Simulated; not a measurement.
## Habitual settings against a tight run: PdF4 (P1, 10 atoms in the cell)

Self-consistent single point.

```xyz
10
Lattice="0.0000 4.7079 2.8618 4.5972 0.0000 2.8618 4.5972 4.7079 0.0000" Properties=species:S:1:pos:R:3 pbc="T T T"
Pd     4.5919     4.7194     1.4628
Pd     6.8913     7.0323     2.8880
F      7.9202     7.9654     4.2073
F      5.8778     6.2207     4.2560
F      3.6291     5.6084     2.7232
F      5.5518     3.7972     2.7445
F      1.0649     3.8187     2.8737
F      8.1676     5.6716     2.8585
F      1.2435     1.4628     1.3957
F      3.3324     3.1367     1.4681
```

Level of theory: PBEsol, PAW files made with PBE (plane waves).

Base settings: basis.ecutwfc = 420 eV; kpoints.mp_grid.grid = 5 5 5; hamiltonian.xc = pbesol; hamiltonian.pseudopotentials = {kind: paw} (the program's default PAW files); scf.occupations.method = fixed.

Tight run (finer mesh or higher cutoff; not a proven limit): basis.ecutwfc: 420 eV → 590 eV; kpoints.mp_grid.grid: 5 5 5 → 7 7 7; scf.convergence.dr2_threshold: default (1e-07 eV) → 1e-09 eV. It gave top of the valence band (on the code's own zero) 3.87 eV; gap on the k-point mesh 0.70 eV; pressure 1.03 GPa; largest force (vector length) 3.282 eV/Å.

Quick runs, as changes from the base:
- A: the base itself
- B: basis.ecutwfc: 420 eV → 210 eV; kpoints.mp_grid.grid: 5 5 5 → 4 4 4; kpoints.mp_grid.shift: default → 0.5 0.5 0.5
- C: basis.ecutwfc: 420 eV → 250 eV; kpoints.mp_grid.grid: 5 5 5 → 1 1 1; scf.occupations.method: fixed → methfessel_paxton; scf.occupations.width: default → 0.272 eV; scf.convergence.dr2_threshold: default (1e-07 eV) → 0.0001 eV
- D: basis.ecutwfc: 420 eV → 295 eV; kpoints.mp_grid.grid: 5 5 5 → 4 4 4; scf.convergence.dr2_threshold: default (1e-07 eV) → 0.0001 eV
- E: basis.ecutwfc: 420 eV → 250 eV; kpoints.mp_grid.grid: 5 5 5 → 6 6 6; scf.occupations.method: fixed → fermi_dirac; scf.occupations.width: default → 0.5 eV
- F: basis.ecutwfc: 420 eV → 335 eV; kpoints.mp_grid.grid: 5 5 5 → 6 6 6

Energies are extrapolated to zero smearing width, which holds to low order in the width alone.

Dashes: time of B, C, D, under 30 s; gap of C, E, left out as unsure on this mesh or at this smearing.

Gaps are read on each run's own mesh, which may miss the band edges.

The count of work is k-points × plane waves × bands × iterations; it is no time. Core times come from one kind of shared machine and are given to one figure; runs under 30 s give none.

Pressures in the table are the program's without its Pulay estimate, at a fixed set of plane waves; the tight run's value above holds the estimate.

The starting cell comes from a database of computed structures (which also holds hypothetical and non-ambient phases and stackings), without a prior relaxation at this level. Its atoms were displaced at random from the sites of space group no. 43. In the base run, forces exceed 1 eV/Å.

| run | energy less tight (meV/atom) | pressure less tight (GPa) | largest miss in a force vector (eV/Å) | gap on the mesh less tight (eV) | count of work / tight | core time / tight (rough) |
|---|---|---|---|---|---|---|
| A | 4.0 | -0.44 | 0.009 | 0.007 | 0.18 | 0.2 |
| B | 6091.9 | -318.58 | 2.956 | 0.261 | 0.032 | – |
| C | 2071.2 | -130.87 | 0.774 | – | 0.00095 | – |
| D | 467.7 | -40.15 | 0.183 | -0.016 | 0.039 | – |
| E | 1923.7 | -120.18 | 1.788 | – | 0.11 | 0.2 |
| F | 116.7 | -12.58 | 0.053 | -0.002 | 0.22 | 0.3 |

Among the runs at the tight run's level, the energy misses run from 4.0 to 6091.9 meV/atom.

Keys are those of the program.
